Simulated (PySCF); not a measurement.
Gas-phase reaction: 3 H3SiSiCl3 + (H2SiO)3 = 2 c-Si3H6 + 3 SiCl3 + 3 OH

Energies from PySCF, thermal terms from the rigid-rotor harmonic-oscillator model, ideal gas at 1 bar. † marks an energy on the PBE0/def2-TZVP geometry and frequencies; other levels use their own. MP2 and CCSD(T) freeze the core. 6-31G* has spherical d functions here. Open shells (unrestricted): SiCl3 (multiplicity 2), OH (multiplicity 2); the rest are closed-shell singlets. Spin-orbit splitting is ignored; it lowers the true energy and changes the entropy of OH. B3LYP is the form with VWN-RPA correlation. H3SiSiCl3, (H2SiO)3, c-Si3H6: computed as isolated molecules; such fragments, hydroxides, amides, oligomers or adducts are transient or little studied in the gas. MP2 isn't extrapolated to the basis-set limit. CCSD(T) isn't extrapolated to the basis-set limit.

```json
[
 {"level": "B3LYP/6-31G*", "ΔH°(298 K), kJ": "2073"},
 {"level": "B3LYP/def2-TZVP†", "ΔH°(298 K), kJ": "?"},
 {"level": "CCSD(T)/def2-SVP†", "ΔH°(298 K), kJ": "?"},
 {"level": "M06-2X/def2-TZVP†", "ΔH°(298 K), kJ": "?"},
 {"level": "MP2/def2-TZVPP†", "ΔH°(298 K), kJ": "?"},
 {"level": "PBE0/def2-TZVP", "ΔH°(298 K), kJ": "2062"},
 {"level": "r2SCAN/def2-TZVP†", "ΔH°(298 K), kJ": "2093"},
 {"level": "LDA/def2-TZVP†", "ΔH°(298 K), kJ": "2321"},
 {"level": "ωB97M-V/def2-TZVP†", "ΔH°(298 K), kJ": "2229"}
]
```

### Question
Complete the blanks.

### Answer

- B3LYP/def2-TZVP†, ΔH°(298 K), kJ: 2100
- CCSD(T)/def2-SVP†, ΔH°(298 K), kJ: 2064
- M06-2X/def2-TZVP†, ΔH°(298 K), kJ: 2229
- MP2/def2-TZVPP†, ΔH°(298 K), kJ: 2295
